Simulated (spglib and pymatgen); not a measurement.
# CeYCu₄ in Imm2

Space group Imm2 (No. 44); a = 4.299 Å, b = 6.907 Å, c = 7.339 Å, α = β = γ = 90.00°

| atom | site | symmetry | x | y | z |
|---|---|---|---|---|---|
| Ce | 2b | mm2 | 0.5000 | 0.0000 | 0.0410 |
| Y | 2a | mm2 | 0.0000 | 0.0000 | 0.4635 |
| Cu | 4d | m.. | 0.0000 | 0.3017 | 0.1646 |
| Cu | 4d | m.. | 0.0000 | 0.2004 | 0.8332 |

In the conventional cell, repeated periodically, the Y atom at (0.0000, 0.0000, 0.4635) of the first cell is replaced by Sc; no atom relaxes.

Task: Give the symmetry of the changed crystal and its independent sites.

Result: Orthorhombic, point group mm2 (order 4, from 4), Pearson symbol oP12. Sites in one of the equivalent settings:

Space group Pmm2 (No. 25); a = 4.2989 Å, b = 6.9070 Å, c = 7.3389 Å, α = β = γ = 90.00°

```csv
atom,site,symmetry,x,y,z
Ce,1c,mm2,0.5000,0.0000,0.0410
Sc,1a,mm2,0.0000,0.0000,0.4635
Cu,2h,m..,0.5000,0.1983,0.6646
Cu,2h,m..,0.5000,0.2996,0.3332
Ce,1b,mm2,0.0000,0.5000,0.5410
Y,1d,mm2,0.5000,0.5000,0.9635
Cu,2g,m..,0.0000,0.3017,0.1646
Cu,2g,m..,0.0000,0.2004,0.8332
```

Structure: Materials Project mp-1226542, relaxed with DFT. Worked out with spglib and pymatgen to 0.01 Å.
